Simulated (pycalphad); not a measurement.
Freezing of Cu-Mg alloys with rising Mg

All values are pycalphad results on the COST 507 light-alloy database (1999) (1 atm), not direct measurements. The database dates from 1999; later assessments differ in places, in temperatures and in the compounds included. Phase fractions are per mole of atoms.

Scheil-Gulliver runs (no diffusion in the solid, steps of 2 K) beside full equilibrium.

```tsv
alloy	liquidus (°C)	Scheil, half solid (°C)	Scheil, 80 % solid (°C)	Scheil, invariant end (°C)	liquid left at that end	equilibrium solidus (°C)
Cu-3.2Mg (at.%)	1046	1006	883	725	0.11	850
Cu-4.8Mg (at.%)	?	?	?	725	?	?
Cu-6.4Mg (at.%)	999	909	at the invariant end	725	0.23	740
```

### Question
Complete the blanks.

### Answer

- Cu-4.8Mg (at.%), liquidus (°C): 1023
- Cu-4.8Mg (at.%), Scheil, half solid (°C): 959
- Cu-4.8Mg (at.%), Scheil, 80 % solid (°C): 778
- Cu-4.8Mg (at.%), liquid left at that end: 0.17
- Cu-4.8Mg (at.%), equilibrium solidus (°C): 789
